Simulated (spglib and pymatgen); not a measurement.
**Na2GeTeO6 structure problem**

Space group R3, hexagonal axes (No. 146); a = 5.183 Å, b = 5.183 Å, c = 16.191 Å, α = 90.00°, β = 90.00°, γ = 120.00°

```json
[
 {"atom": "Na", "site": "3a", "symmetry": "3.", "x": "0.0000", "y": "0.0000", "z": "0.1412"},
 {"atom": "Na", "site": "3a", "symmetry": "3.", "x": "0.0000", "y": "0.0000", "z": "0.8592"},
 {"atom": "Ge", "site": "3a", "symmetry": "3.", "x": "0.0000", "y": "0.0000", "z": "0.3378"},
 {"atom": "Te", "site": "3a", "symmetry": "3.", "x": "0.0000", "y": "0.0000", "z": "0.6628"},
 {"atom": "O", "site": "9b", "symmetry": "1", "x": "0.0466", "y": "0.3238", "z": "0.2649"},
 {"atom": "O", "site": "9b", "symmetry": "1", "x": "0.6163", "y": "0.0035", "z": "0.0680"}
]
```

### Question
Which lines does a powder of this crystal give with Mo Kα radiation (λ = 0.71073 Å)?

### Answer
Simulated powder pattern, Mo Kα, λ = 0.71073 Å (kinematic, ideal powder, no thermal factors, no anomalous dispersion; the 30 strongest lines at most, above 1 %, up to 2θ = 45°):

```
2θ (°)  I/Imax (%)                       hkl
------  ----------  ------------------------
7.55           100                    (0003)
9.43            49                (1 0 -1 1)
10.39           62                (0 1 -1 2)
13.58           57                (1 0 -1 4)
15.13           10                    (0006)
15.55           13                (0 1 -1 5)
15.76           60                (1 1 -2 0)
17.50           57    (1 1 -2 3)+(2 -1 -1 3)
20.86           21                (0 2 -2 4)
21.92           82    (1 1 -2 6)+(2 -1 -1 6)
22.22          9.1     (2 0 -2 5)+(0 1 -1 8)
24.32          7.1    (2 1 -3 1)+(3 -1 -2 1)
24.72           10    (1 2 -3 2)+(3 -2 -1 2)
26.26           20    (2 1 -3 4)+(3 -1 -2 4)
26.99           11               (1 0 -1 10)
27.36          8.1     (1 2 -3 5)+(2 0 -2 8)
27.48           28                (3 0 -3 0)
27.83           29    (2 -1 -1 9)+(1 1 -2 9)
28.54           17     (3 0 -3 3)+(0 3 -3 3)
31.41          7.5               (0 2 -2 10)
31.52           13     (3 0 -3 6)+(0 3 -3 6)
31.84          9.9                (2 2 -4 0)
32.77          9.1    (4 -2 -2 3)+(2 2 -4 3)
34.55          8.5  (2 -1 -1 12)+(1 1 -2 12)
34.76          7.4    (4 -3 -1 4)+(1 3 -4 4)
35.33          8.8  (3 -1 -2 10)+(2 1 -3 10)
35.43           15    (4 -2 -2 6)+(2 2 -4 6)
39.51          7.7    (2 2 -4 9)+(4 -2 -2 9)
42.55          7.0     (1 4 -5 0)+(4 1 -5 0)
43.28          7.0     (1 4 -5 3)+(4 1 -5 3)
```

The structure is the DFT-relaxed one (GGA, GGA+U or r2SCAN) of Materials Project entry mp-1221355. Analysis: spglib and pymatgen, 0.01 Å.
